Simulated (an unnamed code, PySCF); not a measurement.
This triplet is an excited state, 0.83 eV above the relaxed singlet at the level frozen-core CCSD(T)/cc-pVDZ // B3LYP-D3(BJ)/def2-TZVP (unnamed code).

B3LYP has the VWN-RPA correlation part, as in Gaussian. 

Cartesian coordinates (Å):
SMILES: [CH3][Ge][CH]=O
```xyz
8

C     -1.3930    -0.1498     0.0425
Ge     0.1230     0.8273     0.9029
C      1.8062     0.2340    -0.0106
O      1.6990    -0.5792    -0.8996
H     -1.4189     0.0811    -1.0228
H     -2.3312     0.1544     0.5037
H     -1.2559    -1.2240     0.1701
H      2.7707     0.6562     0.3138
```
Charge 0, spin multiplicity 3.

Question: Estimate the dipole moment, highest occupied spin orbital and total energy that B3LYP-D3(BJ)/def2-TZVP (PySCF 2.14.0) returns for this input.

Answer: 
The dipole moment is 1.47 D, the highest occupied spin orbital is -5.20 eV and the total energy is -60705.52 eV.
